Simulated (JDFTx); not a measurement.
YGe(001) slab cut from bulk YGe (space group Cmcm, indices of the conventional cell, lattice of the Materials Project entry mp-9971, not re-optimised): 8 atoms in 4 planes, a 1x1 cell of 22.96 Å² (|a| = 4.283, |b| = 5.774 Å), 5.9 Å between the outermost planes, Ge/Y outermost, slab composition Y4Ge4, cell height 21.9 Å, 6×6×1 k mesh, Fermi smearing 0.01 Ha, no spin polarisation. Whether this polymorph is the ambient one wasn't checked.

All numbers are PBE, GBRV ultrasoft potentials, plane waves to 20/100 Ha results from a modified build of JDFTx, not measurements. Vacuum. The outer atoms relax from bulk positions, keeping the cell's symmetry; the lattice is not PBE's own optimum in this code, and that strain can shift the moves by a few hundredths of an ångström. Input:

```
lattice \
  8.0928655123 -4.0464327561 0.0000000000 \
  0.0000000000 10.1330894255 0.0000000000 \
  0.0000000000 0.0000000000 41.3850021293
coords-type Lattice
ion Ge 0.5843800000 0.1687600000 -0.1354315070 1
ion Ge 0.4156200000 0.8312400000 -0.0451438360 0
ion Ge 0.5843800000 0.1687600000 0.0451438360 0
ion Ge 0.4156200000 0.8312400000 0.1354315070 1
ion Y 0.8613900000 0.7227800000 -0.1354315070 1
ion Y 0.1386100000 0.2772200000 -0.0451438360 0
ion Y 0.8613900000 0.7227800000 0.0451438360 0
ion Y 0.1386100000 0.2772200000 0.1354315070 1
ion-species pseudo/ge_pbe_v1.4.upf
ion-species pseudo/y_pbe_v1.4.upf
elec-cutoff 20 100
elec-ex-corr gga-PBE
coulomb-interaction Slab 001
coulomb-truncation-embed 0 0 0
kpoint-folding 6 6 1
elec-smearing Fermi 0.01
lcao-params 10
elec-n-bands 66
electronic-scf nIterations 100 energyDiffThreshold 1e-07
ionic-minimize nIterations 10 energyDiffThreshold 1e-5 knormThreshold 4e-4
dump-name vac.$VAR
dump End State Ecomponents EigStats BandEigs Forces ElecDensity IonicPositions Fillings Kpoints Dtot
```

Question: How far do the free atoms of the upper face move along the normal, and how much energy is released?

Answer: Ge (atom 4) 0.09 Å, Y (atom 8) 0.00 Å (positive: outward). The free energy falls by 0.217 eV per cell, 76 mJ/m².
